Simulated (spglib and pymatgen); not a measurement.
Input:

```
CELL_PARAMETERS angstrom
      9.40610     0.00000     0.00000
      0.00000     8.75850     0.00000
     -1.19075     0.00000     5.23384
ATOMIC_POSITIONS crystal
  Li 0.24770 0.50420 0.51140
  Li 0.75230 0.49580 0.48860
  Li 0.75230 0.00420 0.98860
  Li 0.24770 0.99580 0.01140
  V  0.74960 0.65310 0.98510
  V  0.25040 0.34690 0.01490
  V  0.25040 0.15310 0.51490
  V  0.74960 0.84690 0.48510
  Si 0.54820 0.33890 0.78860
  Si 0.45180 0.66110 0.21140
  Si 0.45180 0.83890 0.71140
  Si 0.54820 0.16110 0.28860
  Si 0.95170 0.33880 0.23490
  Si 0.04830 0.66120 0.76510
  Si 0.04830 0.83880 0.26510
  Si 0.95170 0.16120 0.73490
  O  0.12060 0.00650 0.30150
  O  0.87940 0.99350 0.69850
  O  0.87940 0.50650 0.19850
  O  0.12060 0.49350 0.80150
  O  0.86820 0.83380 0.19710
  O  0.13180 0.16620 0.80290
  O  0.13180 0.33380 0.30290
  O  0.86820 0.66620 0.69710
  O  0.36750 0.16430 0.22230
  O  0.63250 0.83570 0.77770
  O  0.63250 0.66430 0.27770
  O  0.36750 0.33570 0.72230
  O  0.10690 0.76680 0.02160
  O  0.89310 0.23320 0.97840
  O  0.89310 0.26680 0.47840
  O  0.10690 0.73320 0.52160
  O  0.37390 0.00190 0.73260
  O  0.62610 0.99810 0.26740
  O  0.62610 0.50190 0.76740
  O  0.37390 0.49810 0.23260
  O  0.39760 0.72590 0.91760
  O  0.60240 0.27410 0.08240
  O  0.60240 0.22590 0.58240
  O  0.39760 0.77410 0.41760
```

### Question
Find the space group, the conventional cell and the occupied Wyckoff positions.

### Answer
Monoclinic, point group 2/m, Pearson symbol mP40; the primitive cell holds 40 atoms. Sites, in one of the equivalent choices of origin:

Space group P2₁/c (No. 14); a = 9.406 Å, b = 8.758 Å, c = 5.368 Å, α = γ = 90.00°, β = 102.82°

| atom | site | symmetry | x | y | z |
|---|---|---|---|---|---|
| Li | 4e | 1 | 0.2477 | 0.9958 | 0.0114 |
| V | 4e | 1 | 0.2504 | 0.3469 | 0.0149 |
| Si | 4e | 1 | 0.5482 | 0.1611 | 0.2886 |
| Si | 4e | 1 | 0.0483 | 0.8388 | 0.2651 |
| O | 4e | 1 | 0.1206 | 0.0065 | 0.3015 |
| O | 4e | 1 | 0.1318 | 0.3338 | 0.3029 |
| O | 4e | 1 | 0.3675 | 0.1643 | 0.2223 |
| O | 4e | 1 | 0.1069 | 0.7668 | 0.0216 |
| O | 4e | 1 | 0.3739 | 0.4981 | 0.2326 |
| O | 4e | 1 | 0.6024 | 0.2741 | 0.0824 |

The structure is the DFT-relaxed one (GGA, GGA+U or r2SCAN) of Materials Project entry mp-559840. Analysis: spglib and pymatgen, 0.01 Å.
